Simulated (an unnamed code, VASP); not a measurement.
## Cross-check of NaGeCl3 between VASP and the unnamed code

Wanted: the spread between two codes on one cell, functional and k mesh. The cell is generated by rule, not measured, and may not be a known phase. The cell is taken from a series of runs on this material, whose earlier steps may have relaxed, scaled, displaced or heated it; both programs get it as it stands.

Main program and level: unnamed code; plane waves, with VASP 6.6.1 beside it; PBEsol.

### 1. The structure

Symmetry: R3m, No. 160, trigonal system. Conventional cell: a = 7.219 Å, b = 7.219 Å, c = 10.135 Å, α = 90.00°, β = 90.00°, γ = 120.00°. Nearest to Na lie 3 Cl at 2.75 Å. Nearest to Ge lie 3 Cl at 2.39 Å. Cl has 1 Ge at 2.39 Å and 1 Na at 2.75 Å nearest. Farther neighbours and most contacts between anions are not listed.

### 2. The unnamed code: relaxation of cell and atoms, PBEsol, pair 1

The unnamed code runs on its default PAW (the set named soft_2) files.

The relaxed volume is the usual yardstick between codes: in a stiff, nearly cubic crystal its relative difference is about their pressure difference at one cell divided by the bulk modulus.

input.yaml

```yaml
crystal:
  lattice:
    - [3.609556616, 2.0839784839, 3.3783408443]
    - [-3.609556616, 2.0839784839, 3.3783408443]
    - [0.0, -4.1679569679, 3.3783408443]
  atoms:
    - { symbol: Na, position: [0.8718102875, 0.8718102875, 0.8718102875] }
    - { symbol: Ge, position: [0.4956127994, 0.4956127994, 0.4956127994] }
    - { symbol: Cl, position: [0.5305879432, 0.0466469908, 0.5305879432] }
    - { symbol: Cl, position: [0.0466469908, 0.5305879432, 0.5305879432] }
    - { symbol: Cl, position: [0.5305879432, 0.5305879432, 0.0466469908] }
kpoints:
  mp_grid: { grid: [6, 6, 6] }
hamiltonian:
  xc: pbesol
scf:
  occupations: { method: fixed }
output:
  forces: true
  stress: true
  eigenvalues: true
relax:
  adjacent_minimum: "off"
  f_tol: 0.001
  max_steps: 60
  cell: { stress_tol: 0.01 }
```

Command:

```bash
$ dft run input.yaml --threads 8 --pin off --max-ram 14336MiB --backend cpu --events-out ev --progress --plain --runs-dir out
```

Numbers of over 12 decimals in the logs are rounded to 6 here.

The log of the run:

```text
Engine: dft, aarch64-unknown-linux-gnu
Pseudopotentials: kind: paw
Pseudopotential: Na, paw, valence charge 9, recommended cutoff 420 eV (normal), Na.paw
Pseudopotential: Ge, paw, valence charge 14, recommended cutoff 420 eV (normal), Ge.paw
Pseudopotential: Cl, paw, valence charge 7, recommended cutoff 420 eV (normal), Cl.paw
Functional definition: PBEsol
  exchange = pbesol_x
  correlation = pbesol_c
Crystal: 5 atoms, lattice volume = 152.476 Å³
Basis set: ecut = 420 eV, 2933 PW (Γ), exchange–correlation on 72×72×72 points (8 copies of the dense FFT grid, shifted against one another)
Bands: 27, of which v1, the nominal top of the filled ones, is band 22 counted from 1 (21 counted from 0)
Symmetry: 6 space group operations
Space group: R3m (ITA 160), of the structure as read, at distance tolerance 5.3e-5 Å
k-points: 32 of 216 (time reversal used)
Non-local potential: Na, projectors of the file, l = 0: 3, l = 1: 2, l = 2: 1
Non-local potential: Ge, projectors of the file, l = 0: 2, l = 1: 2, l = 2: 3, l = 3: 1
Non-local potential: Cl, projectors of the file, l = 0: 2, l = 1: 2, l = 2: 2
PAW form: soft (Blöchl's): semilocal exchange-correlation on the pseudo side does not see the compensation charge
PAW frozen core: Na, regenerated for the run's functional, and the local potential with it (the file was generated under x = pbe(κ = 0.804, μ = 0.219515), c = pbe(β = 0.066725))
PAW frozen core: Ge, regenerated for the run's functional, and the local potential with it (the file was generated under x = pbe(κ = 0.804, μ = 0.219515), c = pbe(β = 0.066725))
PAW frozen core: Cl, regenerated for the run's functional, and the local potential with it (the file was generated under x = pbe(κ = 0.804, μ = 0.219515), c = pbe(β = 0.066725))
PAW one-centre angular grid: Na, 110 points (default); XC on 64 Gauss nodes
PAW one-centre angular grid: Ge, 590 points (default); XC on 64 Gauss nodes
PAW one-centre angular grid: Cl, 110 points (default); XC on 64 Gauss nodes
Initial density: superposition of atomic densities (neutral atoms: chi_scale 0, normalization atom), corrected by the library's trained network
Initial wavefunctions: pseudopotential atomic-orbital guess
Functional: x = pbesol(κ = 0.804, μ = 0.123457), c = pbesol(β = 0.046)
SCF iter   1: F=—  HF=-8917.412363 eV  |F-HF|=—  |Δ(HF+E_count)|=         —  Δρ=3.06e-3  dr2=2.16e-2  ethr=1.77e-3  ⟨swp⟩=5.2  Hψ=3341  notcnv=0  defer=84
preconditioner: auto → Resta (q_TF=auto, 2.218 Å⁻¹)  ε∞=3.1  [insulator: Δε(μ)=1.418 eV  Ē_g=10.541 eV  n_scr=26 (ndim 8)  ℏωp=15.3 eV  f_vac=0.249  ε∞_Penn≈3.1]
SCF iter   2: F=—  HF=-8917.404681 eV  |F-HF|=—  |Δ(HF+E_count)|=   7.68e-3  Δρ=1.17e-3  dr2=2.77e-3  ethr=4.92e-5  ⟨swp⟩=2.2  Hψ=1507  notcnv=0  defer=95
SCF iter   3: F=—  HF=-8917.404526 eV  |F-HF|=—  |Δ(HF+E_count)|=   1.55e-4  Δρ=3.59e-4  dr2=2.05e-4  ethr=6.29e-6  ⟨swp⟩=2.1  Hψ=1553  notcnv=0  defer=95
SCF iter   4: F=—  HF=-8917.404520 eV  |F-HF|=—  |Δ(HF+E_count)|=   6.00e-6  Δρ=1.45e-4  dr2=3.70e-5  ethr=4.65e-7  ⟨swp⟩=2.0  Hψ=1534  notcnv=0  defer=89
SCF iter   5: F=—  HF=-8917.404551 eV  |F-HF|=—  |Δ(HF+E_count)|=   3.06e-5  Δρ=4.06e-5  dr2=5.23e-6  ethr=8.42e-8  ⟨swp⟩=2.0  Hψ=1531  notcnv=0  defer=64
SCF iter   6: F=—  HF=-8917.404556 eV  |F-HF|=—  |Δ(HF+E_count)|=   5.30e-6  Δρ=1.78e-5  dr2=8.51e-7  ethr=1.19e-8  ⟨swp⟩=3.0  Hψ=1645  notcnv=0  defer=70
SCF iter   7: F=-8917.404558 eV  HF=-8917.404558 eV  |F-HF|=9.25e-8  |Δ(HF+E_count)|=   1.39e-6  Δρ=4.90e-6  dr2=6.14e-8  ethr=2.27e-10  ⟨swp⟩=10.2  Hψ=5003  notcnv=0
SCF 1 converged in 7 iterations: F = -8917.404558 eV  dr2 = 6.14e-8
  greatest PAW one-centre occupation: 0.999 electrons in one spin orbital (limit 2), on the Na atom at site 0 (counted from 0), in its partial waves of l = 0
relax step   1: F+E_penalty+E_count = -8917.40455767 eV  Δ(F+E_penalty+E_count) = +0.000e0 eV  max|allowed force component| = 3.210e-4 eV/Å  Δτ_max = 0.0000 Å  P = -0.000 GPa  Ω = 152.476 Å³  (7 SCF iters, dr2 threshold 1.00e-7 eV, accepted)
Initial density: handed on by an earlier stage of this run
Initial wavefunctions: pseudopotential atomic-orbital guess (no wavefunctions were taken with the density)
iter 1 solved again at ethr=6.78e-7 eV; its pass at ethr=3.10e-3 eV (dr2=2.98e-4 eV) is discarded
SCF iter   1: F=—  HF=-8917.404520 eV  |F-HF|=—  |Δ(HF+E_count)|=         —  Δρ=5.32e-6  dr2=6.42e-8  ethr=6.78e-7  ⟨swp⟩=3.0  Hψ=5299  notcnv=0  defer=94
eigensolver tolerance schedule: the retry pair's looser diagonalisation over-reported the residual by 4646.80 of it (diagonalisation noise at an unbounded share of the residual, at the tolerance the schedule requests for it); recorded, not acted on — ethr = c·dr2/N_el stays at c = 1.0e-1
preconditioner: auto → Resta (q_TF=auto, 2.218 Å⁻¹)  ε∞=3.1  [insulator: Δε(μ)=1.457 eV  Ē_g=10.584 eV  n_scr=26 (ndim 8)  ℏωp=15.3 eV  f_vac=0.248  ε∞_Penn≈3.1]
SCF iter   2: F=—  HF=-8917.404558 eV  |F-HF|=—  |Δ(HF+E_count)|=   3.76e-5  Δρ=2.67e-6  dr2=2.66e-8  ethr=1.46e-10  ⟨swp⟩=3.1  Hψ=1617  notcnv=0  defer=80
SCF iter   3: F=—  HF=-8917.404558 eV  |F-HF|=—  |Δ(HF+E_count)|=   5.03e-8  Δρ=1.44e-6  dr2=6.02e-9  ethr=6.05e-11  ⟨swp⟩=2.0  Hψ=1496  notcnv=0  defer=81
SCF iter   4: F=—  HF=-8917.404558 eV  |F-HF|=—  |Δ(HF+E_count)|=   1.19e-8  Δρ=6.03e-7  dr2=7.72e-10  ethr=1.37e-11  ⟨swp⟩=2.0  Hψ=1498  notcnv=0  defer=83
SCF iter   5: F=—  HF=-8917.404558 eV  |F-HF|=—  |Δ(HF+E_count)|=   1.44e-9  Δρ=3.39e-7  dr2=1.20e-10  ethr=1.75e-12  ⟨swp⟩=2.0  Hψ=1500  notcnv=0  defer=84
SCF iter   6: F=—  HF=-8917.404558 eV  |F-HF|=—  |Δ(HF+E_count)|=  1.07e-10  Δρ=6.64e-8  dr2=8.12e-12  ethr=1.00e-12  ⟨swp⟩=2.0  Hψ=1267  notcnv=0  defer=84
SCF iter   7: F=-8917.404558 eV  HF=-8917.404558 eV  |F-HF|=1.82e-12  |Δ(HF+E_count)|=  9.09e-12  Δρ=2.51e-8  dr2=5.44e-13  ethr=1.00e-12  ⟨swp⟩=12.2  Hψ=4893  notcnv=0
SCF 2 converged in 7 iterations: F = -8917.404558 eV  dr2 = 5.44e-13
relax step   2: F+E_penalty+E_count = -8917.40455768 eV  Δ(F+E_penalty+E_count) = -1.953e-8 eV  max|allowed force component| = 3.390e-4 eV/Å  Δτ_max = 0.0000 Å  P = -0.000 GPa  Ω = 152.476 Å³  stress off target by 3.43e-3 GPa  SCF on the basis re-selected at this cell (its energy is not comparable with the rows above)  (7 SCF iters)
basis re-selected at this cell: Δ(F+E_penalty+E_count) = -1.953e-8 eV, ΔP = +0.000 GPa vs the last step (what re-selecting the basis moved, of the pressure what is left beyond the Pulay correction that the steps carried, after the strain that the cell walked since its last selection, with what the two solves' SCF thresholds leave and, on support functions, any second-order correction that the steps lacked; it is no m [...]
SCF converged after 7 iterations
Free energy (F): -8917.404558 eV
Harris-Foulkes:  -8917.404558 eV  (|F-HF|=1.82e-12)
Internal energy: -8917.404558 eV  (E = F + TS)
E sigma→0 (E₀):  -8917.404558 eV
Fermi energy:    2.626912 eV
--- Per-component energies (eV) ---
  E_band       = -555.558956
  E_kinetic    = 711.690380
  E_local      = -5533.107064  (includes V_loc(G=0)·N_el)
  E_nonlocal   = 617.498481
  E_hartree    = 2228.742041
  E_xc         = -430.233297
  E_vxc        = -476.746512  (∫ρ·V_xc dr)
  E_paw        = -4151.535667  (= ΣΔE_a)
  E_vpaw       = -332.378897  (= ΣTr[D̂ρ^β])
  E_aug_tail   = 0.000585  (compensation charges beyond the density's cutoff)
  E_ewald      = -2361.667944
  E_core_change = 1.207926  (= ΣΔE_core)
  E_smearing   = -0.000000  (= −TS)
  E_closure    = 0.000000  (closes the sum)
  Σ components = -8917.404558   (vs F -8917.404558, Δ=0.00e0)
--- Forces (eV/Å), atoms counted from 1 ---
  atom   1  Na    -0.00000000     0.00000000    -0.00033897
  atom   2  Ge    -0.00000000     0.00000000    -0.00029091
  atom   3  Cl    -0.00002851     0.00001646     0.00020998
  atom   4  Cl     0.00002851     0.00001646     0.00020998
  atom   5  Cl     0.00000000    -0.00003292     0.00020998
  max |Σ_I F_I| component: 8.07e-8 eV/Å
--- Stress (GPa, compression-positive) ---
        0.001284       0.000000      -0.000000
       -0.000000       0.001284       0.000000
       -0.000000       0.000000      -0.003428
  P = ⅓ Tr σ = -0.0003 GPa (-0.003 kbar)
--- Band table (eV; the first three rows and the last of 32) ---
  k-point 0: bands = [... 18 lower, -0.5209, -0.2586, -0.2586, -0.1043, 5.0422, 7.1006, 7.6813, 7.6813, ... 1 higher]
  k-point 1: bands = [... 18 lower, -0.5258, -0.2974, -0.2287, -0.1473, 5.2751, 6.9916, 7.3869, 7.6342, ... 1 higher]
  k-point 2: bands = [... 18 lower, -0.6193, -0.4358, -0.1802, 0.2480, 5.7992, 5.9600, 7.3112, 7.5731, ... 1 higher]
  k-point 31: bands = [... 18 lower, 0.0195, 0.0195, 0.1918, 2.6269, 4.0836, 4.2513, 4.2513, 6.2428, ... 1 higher]
--- Relaxed structure (1 steps of the walk, 1 accepted, 1 SCFs on fresh bases) ---
  F+E_penalty+E_count = -8917.40455768 eV   max|allowed force component| = 3.390e-4 eV/Å   (the final SCF, on the basis selected at the relaxed cell)
  cell:  # Å, volume = 152.4761 Å³
    - [3.609557, 2.083978, 3.378341]
    - [-3.609557, 2.083978, 3.378341]
    - [0.0, -4.167957, 3.378341]
  atoms:
    - { symbol: Na, position: [0.871810, 0.871810, 0.871810] }
    - { symbol: Ge, position: [0.495613, 0.495613, 0.495613] }
    - { symbol: Cl, position: [0.5305879432, 0.046647, 0.5305879432] }
    - { symbol: Cl, position: [0.046647, 0.5305879432, 0.5305879432] }
    - { symbol: Cl, position: [0.530588, 0.530588, 0.046647] }
```

The job ended after 15 s (8 threads of Arm Neoverse N1, overloaded host; peak memory 0.57 GiB).

Reading the cycles: dr2 is the Hartree energy of the density residual (eV), the measure of convergence; HF is the Harris–Foulkes estimate of the energy, which meets the free energy F at convergence.

(Continued in part 2 of 2.)

[Lines on the potential files, build, host, timing and source positions are cut from VASP's logs without a mark.]

[Logs are printed without paths, hosts, clocks, repeated set-up lines and the standing remarks that a program may print on its own settings, such as how far it seeks lower states.]

[Hosts, paths, dates, database ids (printed as entryN), source tags and the programs' standing remarks are cut or masked in the printed files.]

[VASP runs that did not converge can be left out without a line of their own.]
